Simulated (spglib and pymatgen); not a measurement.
Space group Pnma (No. 62); a = 8.8757 Å, b = 5.3579 Å, c = 7.1782 Å, α = 90.00°, β = 90.00°, γ = 90.00°

```csv
atom,site,symmetry,x,y,z
Sn,4c,.m.,0.2141,0.2500,0.2202
S,4c,.m.,0.0803,0.2500,0.6759
O,4c,.m.,0.0709,0.7500,0.4004
O,4c,.m.,0.2003,0.2500,0.5304
O,8d,1,0.1043,0.0244,0.7935
```

Problem. List all atoms of the conventional cell.

Solution. 24 atoms, in fractional coordinates:

| atom | x | y | z |
|---|---|---|---|
| Sn | 0.2141 | 0.2500 | 0.2202 |
| Sn | 0.2859 | 0.7500 | 0.7202 |
| Sn | 0.7141 | 0.2500 | 0.2798 |
| Sn | 0.7859 | 0.7500 | 0.7798 |
| S | 0.0803 | 0.2500 | 0.6759 |
| S | 0.4197 | 0.7500 | 0.1759 |
| S | 0.5803 | 0.2500 | 0.8241 |
| S | 0.9197 | 0.7500 | 0.3241 |
| O | 0.0709 | 0.7500 | 0.4004 |
| O | 0.4291 | 0.2500 | 0.9004 |
| O | 0.5709 | 0.7500 | 0.0996 |
| O | 0.9291 | 0.2500 | 0.5996 |
| O | 0.2003 | 0.2500 | 0.5304 |
| O | 0.2997 | 0.7500 | 0.0304 |
| O | 0.7003 | 0.2500 | 0.9696 |
| O | 0.7997 | 0.7500 | 0.4696 |
| O | 0.1043 | 0.0244 | 0.7935 |
| O | 0.1043 | 0.4756 | 0.7935 |
| O | 0.3957 | 0.5244 | 0.2935 |
| O | 0.3957 | 0.9756 | 0.2935 |
| O | 0.6043 | 0.0244 | 0.7065 |
| O | 0.6043 | 0.4756 | 0.7065 |
| O | 0.8957 | 0.5244 | 0.2065 |
| O | 0.8957 | 0.9756 | 0.2065 |

Coordinates from mp-542967 of the Materials Project (computed, not measured). Analysis: spglib and pymatgen, 0.01 Å.
